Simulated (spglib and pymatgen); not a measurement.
Space group Cmcm (No. 63); a = 4.2501 Å, b = 10.8710 Å, c = 13.9617 Å, α = 90.00°, β = 90.00°, γ = 90.00°

```csv
atom,site,symmetry,x,y,z
Tb,8f,m..,0.0000,0.0792,0.6127
Tb,4c,m2m,0.0000,0.6461,0.2500
Ge,8f,m..,0.0000,0.6180,0.0406
Ge,4c,m2m,0.0000,0.3339,0.2500
Ru,8f,m..,0.0000,0.2139,0.0815
```

All Tb atoms are moved by 0.15 Å along [001], the rest is kept.

Task: What space group results, and how do the sites split?

Result: Orthorhombic, point group mm2 (order 4, from 8), Pearson symbol oS32. (No energy is implied.) Sites in one of the equivalent settings:

Space group Cmc2₁ (No. 36); a = 4.250 Å, b = 10.871 Å, c = 13.962 Å, α = 90.00°, β = 90.00°, γ = 90.00°

```csv
atom,site,symmetry,x,y,z
Tb,4a,m..,0.0000,0.0792,0.8980
Tb,4a,m..,0.0000,0.0792,0.6235
Tb,4a,m..,0.0000,0.6461,0.2607
Ge,4a,m..,0.0000,0.6180,0.4594
Ge,4a,m..,0.0000,0.6180,0.0406
Ge,4a,m..,0.0000,0.3339,0.2500
Ru,4a,m..,0.0000,0.2139,0.4185
Ru,4a,m..,0.0000,0.2139,0.0815
```

Coordinates from mp-1188258 of the Materials Project (computed, not measured). (spglib and pymatgen; tolerance 0.01 Å.)
